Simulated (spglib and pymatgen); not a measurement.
```cif
data_Ag2Cu2Ga2In2Se8
_chemical_formula_sum 'In2 Ga2 Cu2 Ag2 Se8'
_space_group_name_H-M_alt 'I-4'
_space_group_IT_number 82
_space_group_name_Hall 'I -4'
_cell_length_a 5.95335
_cell_length_b 5.95335
_cell_length_c 11.55867
_cell_angle_alpha 90.000
_cell_angle_beta 90.000
_cell_angle_gamma 90.000
loop_
_atom_site_label
_atom_site_type_symbol
_atom_site_symmetry_multiplicity
_atom_site_Wyckoff_symbol
_atom_site_fract_x
_atom_site_fract_y
_atom_site_fract_z
_atom_site_occupancy
In1 In 2 b 0.00000 0.00000 0.50000 1
Ga1 Ga 2 c 0.00000 0.50000 0.25000 1
Cu1 Cu 2 a 0.00000 0.00000 0.00000 1
Ag1 Ag 2 d 0.50000 0.00000 0.25000 1
Se1 Se 8 g 0.25073 0.27896 0.37545 1
```

Task: Describe the stacking of atomic layers parallel to (101) and the surface mesh of an ideal cut.

Result: Surface mesh 5.953 Å × 7.150 Å, angle 114.6°, area 38.70 Å². The stacking repeats (up to a lateral shift) every 5.293 Å. Layers (atoms within 0.1 Å grouped), per mesh:

```csv
layer,height (Å),atoms,gap to next (Å)
1,0.00,In,0.67
2,0.67,Se,0.66
3,1.32,Ag,0.81
4,2.14,Se,0.51
5,2.65,Cu,0.66
6,3.31,Se,0.66
7,3.97,Ga,0.51
8,4.48,Se,0.82
```

The structure is the DFT-relaxed one (GGA, GGA+U or r2SCAN) of Materials Project entry mp-1223732. Worked out with spglib and pymatgen to 0.01 Å.
